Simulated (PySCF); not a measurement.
2,2,2-trifluoroethyl 2,2-dimethylpropanoate (C7H11F3O2), SMILES CC(C)(C)C(=O)OCC(F)(F)F.

Geometry: PBE0-D3(BJ)/def2-SVP. Other conformers were not sampled.

The numbers are results of TDA-PBE0/def2-SVP run with PySCF, not measurements.

Vertical excitations. Gas-phase values at a fixed geometry.

List the lowest excited states. (An estimate is asked for; the answer gives what the named calculation found.)


```tsv
state	energy (eV)	λ (nm)	f	main pairs
S1	5.93	209	0.004	HOMO→LUMO 98 %
S2	8.31	149	0.004	HOMO−2→LUMO 97 %
S3	8.35	149	0.048	HOMO−1→LUMO 43 %, HOMO−3→LUMO 37 %, HOMO→LUMO+1 14 %
S4	8.50	146	0.035	HOMO→LUMO+1 65 %, HOMO−3→LUMO 32 %
S5	8.70	143	0.060	HOMO−1→LUMO 37 %, HOMO−3→LUMO 27 %, HOMO→LUMO+1 18 %
S6	8.70	142	0.005	HOMO−4→LUMO 89 %
T1	5.31	234	0	HOMO→LUMO 98 %
T2	6.25	199	0	HOMO−1→LUMO 81 %
```
Triplets are in the Tamm–Dancoff approximation.
